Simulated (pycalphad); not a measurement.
## Phase fractions of W-61.1Al (at.%)

CALPHAD calculation (pycalphad, COST 507 light-alloy database (1999)), 1 atm. No gas phase is included, though pure Al would boil below 2900 K. The data set is of 1999 and partly superseded. Phase fractions are per mole of atoms. Diffusion is slow at the low end, where real alloys seldom reach equilibrium.

```csv
T (K),LIQUID,BCC_A2,AL2W,AL7W3,AL4W
2900,1.000,-,-,-,-
2800,0.977,0.023,-,-,-
2700,0.942,0.058,-,-,-
2600,0.912,0.088,-,-,-
2500,0.886,0.114,-,-,-
2400,0.864,0.136,-,-,-
2300,0.843,0.157,-,-,-
2200,0.825,0.175,-,-,-
2100,0.807,0.193,-,-,-
2000,0.790,0.210,-,-,-
1900,-,0.098,0.902,-,-
1800,-,0.100,0.900,-,-
1700,-,0.104,0.896,-,-
1600,-,0.163,-,0.837,-
1500,-,0.289,-,-,0.711
1400,-,0.282,-,-,0.718
1300,-,0.276,-,-,0.724
1200,-,0.271,-,-,0.729
1100,-,0.266,-,-,0.734
1000,-,0.262,-,-,0.738
900,-,0.258,-,-,0.742
800,-,0.254,-,-,0.746
700,-,0.250,-,-,0.750
600,-,0.247,-,-,0.753
500,-,0.243,-,-,0.757
```

Database names, with the compositions (at.%) that they take in these runs: AL2W: Al 67 W 33; AL7W3: Al 70 W 30; AL4W: Al 80 W 20. BCC_A2 is bcc.
